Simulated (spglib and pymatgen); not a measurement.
```
CELL_PARAMETERS angstrom
      3.33792    -6.43583     0.00000
      3.33792     6.43583     0.00000
     -2.41911     0.00000     5.27765
ATOMIC_POSITIONS crystal
  Cu 0.00000 0.00000 0.00000
  Cu 0.00000 0.00000 0.50000
  H  0.41118 0.18004 0.78708
  H  0.58882 0.81996 0.21292
  H  0.81996 0.58882 0.71292
  H  0.18004 0.41118 0.28708
  H  0.40173 0.14509 0.49172
  H  0.59827 0.85491 0.50828
  H  0.85491 0.59827 0.00828
  H  0.14509 0.40173 0.99172
  H  0.08898 0.71168 0.91247
  H  0.91102 0.28832 0.08753
  H  0.28832 0.91102 0.58753
  H  0.71168 0.08898 0.41247
  Br 0.63664 0.36336 0.25000
  Br 0.36336 0.63664 0.75000
  N  0.30484 0.06384 0.59987
  N  0.69516 0.93616 0.40013
  N  0.93616 0.69516 0.90013
  N  0.06384 0.30484 0.09987
```

Problem. Give the reciprocal lattice vectors (with 2π) and the volume of the Brillouin zone.

Solution. rows in 1/Å:
```
 0.9412  -0.4881   0.4314
 0.9412   0.4881   0.4314
 0.0000   0.0000   1.1905
```

Zone volume 1.094 Å⁻³.

Problem. Reduce the Γ-centred 8×8×8 Monkhorst–Pack mesh by symmetry and time reversal: how many points are left?

Solution. 150 of 512.

Coordinates from mp-866097 of the Materials Project (computed, not measured). Worked out with spglib and pymatgen to 0.01 Å.
